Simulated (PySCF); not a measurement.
Gas-phase reaction: N2H2 → N2 + H2

Energies from PySCF, thermal terms from the rigid-rotor harmonic-oscillator model, ideal gas at 1 bar. The comparison is the NASA 1993 polynomial table, which mixes measured and estimated data. † marks an energy on the PBE0/def2-TZVP geometry and frequencies; other levels use their own. MP2 and CCSD(T) freeze the core. 6-31G* has spherical d functions here. All species are closed-shell singlets. MP2 isn't extrapolated to the basis-set limit; its ΔH°(298 K) is -228.3 kJ in def2-SVP and -220.7 kJ in def2-TZVPP. CCSD(T) isn't extrapolated to the basis-set limit; its ΔH°(298 K) is -209.4 kJ in def2-SVP and -204.5 kJ in def2-TZVPP. The harmonic model lacks anharmonicity and excited electronic states, which grow with temperature; levels with a mode under 35 cm⁻¹ are left out. The table's entry may be an old estimate for N2H2 (not checked at source).

```json
[
 {"level": "table", "ΔH°(298 K), kJ": "-211.9", "minus table": "-", "ΔG°(1800 K), kJ": "-418.5"},
 {"level": "BLYP/def2-TZVP†", "ΔH°(298 K), kJ": "-197.4", "minus table": "14.5", "ΔG°(1800 K), kJ": "-406.8"},
 {"level": "CCSD(T)/def2-TZVPP†", "ΔH°(298 K), kJ": "-204.5", "minus table": "7.4", "ΔG°(1800 K), kJ": "-413.9"},
 {"level": "HF/6-31G*", "ΔH°(298 K), kJ": "-231.0", "minus table": "-19.1", "ΔG°(1800 K), kJ": "-443.0"},
 {"level": "MP2/def2-TZVPP†", "ΔH°(298 K), kJ": "-220.7", "minus table": "-8.8", "ΔG°(1800 K), kJ": "-430.1"},
 {"level": "PBE/def2-SVP", "ΔH°(298 K), kJ": "-161.4", "minus table": "50.5", "ΔG°(1800 K), kJ": "-370.1"},
 {"level": "PBE0/def2-QZVP†", "ΔH°(298 K), kJ": "-168.1", "minus table": "43.8", "ΔG°(1800 K), kJ": "-377.5"},
 {"level": "LDA/def2-TZVP†", "ΔH°(298 K), kJ": "-128.5", "minus table": "83.4", "ΔG°(1800 K), kJ": "-337.9"},
 {"level": "ωB97M-V/def2-TZVP†", "ΔH°(298 K), kJ": "-193.3", "minus table": "18.6", "ΔG°(1800 K), kJ": "-402.7"},
 {"level": "ωB97X-V/def2-TZVP†", "ΔH°(298 K), kJ": "-189.8", "minus table": "22.1", "ΔG°(1800 K), kJ": "-399.1"}
]
```
